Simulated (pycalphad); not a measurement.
Source of the numbers: pycalphad with the COST 507 light-alloy database (1999); pressure 1 atm. The data set is of 1999 and partly superseded. Kinetics are ignored, which matters at the lower temperatures.

Molar enthalpy of Mg-2.54Cu-9.48Zn (at.%) in equilibrium (SER reference):

```json
[
 {"T (K)": "1050", "H (kJ/mol)": "28.08", "phases": "liquid"},
 {"T (K)": "1010", "H (kJ/mol)": "26.69", "phases": "liquid"},
 {"T (K)": "970", "H (kJ/mol)": "25.28", "phases": "liquid"},
 {"T (K)": "930", "H (kJ/mol)": "23.86", "phases": "liquid"},
 {"T (K)": "890", "H (kJ/mol)": "22.44", "phases": "liquid"},
 {"T (K)": "850", "H (kJ/mol)": "21.05", "phases": "liquid"},
 {"T (K)": "830", "H (kJ/mol)": "20.36", "phases": "liquid"},
 {"T (K)": "810", "H (kJ/mol)": "18.88", "phases": "liquid + hcp"},
 {"T (K)": "770", "H (kJ/mol)": "15.76", "phases": "liquid + hcp"},
 {"T (K)": "730", "H (kJ/mol)": "13.47", "phases": "liquid + hcp"},
 {"T (K)": "690", "H (kJ/mol)": "9.77", "phases": "hcp + liquid + LAVES_C15"},
 {"T (K)": "670", "H (kJ/mol)": "7.69", "phases": "hcp + LAVES_C36"},
 {"T (K)": "650", "H (kJ/mol)": "7.08", "phases": "hcp + LAVES_C36"},
 {"T (K)": "610", "H (kJ/mol)": "5.90", "phases": "hcp + LAVES_C36"},
 {"T (K)": "570", "H (kJ/mol)": "4.73", "phases": "hcp + LAVES_C36"},
 {"T (K)": "530", "H (kJ/mol)": "3.58", "phases": "hcp + LAVES_C36"},
 {"T (K)": "490", "H (kJ/mol)": "2.46", "phases": "hcp + LAVES_C36"},
 {"T (K)": "450", "H (kJ/mol)": "1.35", "phases": "hcp + LAVES_C36"},
 {"T (K)": "410", "H (kJ/mol)": "0.27", "phases": "hcp + LAVES_C36"},
 {"T (K)": "370", "H (kJ/mol)": "-0.79", "phases": "hcp + LAVES_C36"}
]
```

Cooling from 830 K to 670 K, across the freezing range, releases 12.7 kJ/mol, or 434 J/g. The slope is 34 J/(mol K) in the liquid and 30 J/(mol K) just below the solidus, where it includes any heat of precipitation. Liquidus 822 K, solidus 676 K. Changes were sought between steps of 20 K, so a narrower field can be missed.

Database names, with the compositions (at.%) that they take in these runs: LAVES_C15: Zn 44 Mg 34 Cu 23; LAVES_C36: Zn 50-52 Mg 33 Cu 14-17.
